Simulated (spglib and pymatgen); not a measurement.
# BaGaH5 in P2₁

```cif
data_H10Ba2Ga2
_chemical_formula_sum 'Ba2 Ga2 H10'
_space_group_name_H-M_alt 'P21'
_space_group_IT_number 4
_space_group_name_Hall 'P 2yb'
_cell_length_a 5.01350
_cell_length_b 4.58697
_cell_length_c 8.62558
_cell_angle_alpha 90.000
_cell_angle_beta 90.152
_cell_angle_gamma 90.000
loop_
_atom_site_label
_atom_site_type_symbol
_atom_site_symmetry_multiplicity
_atom_site_Wyckoff_symbol
_atom_site_fract_x
_atom_site_fract_y
_atom_site_fract_z
_atom_site_occupancy
Ba1 Ba 2 a 0.24560 0.24289 0.33789 1
Ga1 Ga 2 a 0.25653 0.32972 0.85716 1
H1 H 2 a 0.74418 0.17510 0.15635 1
H2 H 2 a 0.01089 0.22651 0.75264 1
H3 H 2 a 0.47878 0.72756 0.22886 1
H4 H 2 a 0.23957 0.20730 0.02562 1
H5 H 2 a 0.74647 0.23941 0.48291 1
```

### Question
Decompose the zone-centre vibrations into irreducible representations and say which are IR or Raman active.

### Answer
Point group 2, 14 atoms in the primitive cell, 42 modes. Γ = 21A + 21B. Acoustic: A + 2B. IR active: 20A + 19B. Raman active: 20A + 19B. Silent: none. (Labels as in phonopy's character tables, standard setting.)

The structure is the DFT-relaxed one (GGA, GGA+U or r2SCAN) of Materials Project entry mp-1103816. Worked out with spglib and pymatgen to 0.01 Å.
